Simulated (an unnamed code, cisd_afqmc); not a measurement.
Species: C$_{2}$H$_{2}$, charge 0, singlet. A triplet may lie lower; no result for it is given here. C2H2 (SMILES [C]=C).
B3LYP-D3(BJ)/def2-TZVP minimum from the unnamed code:
```
C
C 1 1.2909
H 1 1.0874 2 120.46
H 1 1.0874 3 119.08 2 -180.00
```

Total energies in cc-pVDZ, 10 correlated electrons, 2 frozen orbitals. UHF or UKS for unpaired electrons; spin-orbit terms are left out. Cores are frozen in correlated methods. No relativity. AFQMC/CISD: phaseless, guided by CISD from CCSD amplitudes; bars are statistical, one sigma. Outlying blocks are dropped, and bars are widened where a walk drifts. Over all cases where full CI ran beside it in this data, AFQMC minus full CI had a median of +0.1 mEh and passed +0.4 mEh in a tenth of the cases. The restricted determinant of C2H2 ([C]=C, singlet) is unstable towards broken spin symmetry in at least one set run.

| method | program | energy (Eh) | minus CCSDTQ (mEh) |
|---|---|---|---|
| HF | unnamed code | -76.77333 | 271.44 |
| MP2 | unnamed code | -77.00263 | 42.13 |
| CCSD | unnamed code | -77.03386 | 10.91 |
| CCSD(T) | unnamed code | -77.04323 | 1.54 |
| CCSDT(Q) | unnamed code | -77.04478 | -0.01 |
| CCSDTQ | unnamed code | -77.04477 | 0.00 |
| AFQMC/CISD | cisd_afqmc | -77.0442 ± 0.0003 | 0.5 ± 0.3 |

Rough core times of the unnamed code's runs on a shared machine: CCSD(T) under 20 s, CCSDT(Q) under 20 s, CCSDTQ 3 min.
